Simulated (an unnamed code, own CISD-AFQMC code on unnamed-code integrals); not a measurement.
HBClS, SMILES `S[B-]Cl` (lower singlet; H–S–B–Cl torsion 180°) (charge -1, multiplicity 1). This singlet lies 1.06 eV below the relaxed triplet at the level frozen-core CCSD(T)/aug-cc-pVTZ // B3LYP-D3(BJ)/def2-TZVPD (unnamed code).

Cartesian coordinates (Å):
```xyz
4

S     -0.8043    -0.6013     0.1599
B      0.5264     0.6972    -0.1950
Cl     2.1341    -0.2877     0.1339
H     -1.8561     0.1918    -0.0988
```
Charge -1, spin multiplicity 1.

Frozen-core correlation energies in aug-cc-pVDZ at a geometry from B3LYP-D3(BJ)/def2-TZVPD, on an HF energy of -882.32321 Ha (<S^2> = 0.00, restricted and unstable towards unrestricted orbitals). Wave-function levels are from the unnamed code, the walk from an own CISD-AFQMC code on the unnamed code integrals (time step 0.005/Ha, trial state from CCSD amplitudes, largest double 0.04).

| level | correlation energy (mHa) |
|---|---|
| MP2 | -383.1 |
| CCSD | -419.6 |
| CCSD(T) | -436.3 |

Problem. What correlation energy does phaseless AFQMC give, and where does it lie among these levels?

Solution. -438.0 ± 0.4 mHa (one standard error). AFQMC minus each level: MP2 -55.0 mHa, CCSD -18.4 mHa, CCSD(T) -1.8 mHa.
